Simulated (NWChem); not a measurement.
CH$_{4}$BFO$_{2}$; SMILES B(O)(O)CF

```xyz
9

O      1.3845    -0.5071     0.0000
B      0.0365    -0.5878     0.0000
O     -0.5354    -1.8195     0.0000
C     -0.8044     0.7678     0.0000
F      0.0683     1.8481     0.0000
H      1.6502     0.4215     0.0000
H     -1.4955    -1.8056     0.0000
H     -1.4592     0.8476    -0.8873
H     -1.4592     0.8476     0.8873
```
Atoms are numbered in this order, from 1.

Computed with NWChem. Geometry: optimised at PBE0/def2-SVP. Level B3LYP/def2-SVP: energy and gradient on several grids; changes count from the extra-fine grid, which is no exact limit either.

```tsv
grid	size of the energy change (μHa)	largest change of a gradient component (μHa/bohr)	time, medium = 1 (rough)
xcoarse	3000	2000	about 1
coarse	< 10	100	about 1
medium	< 10	< 30	about 1
fine	< 10	< 30	about 1
xfine	< 10	< 30	2
```
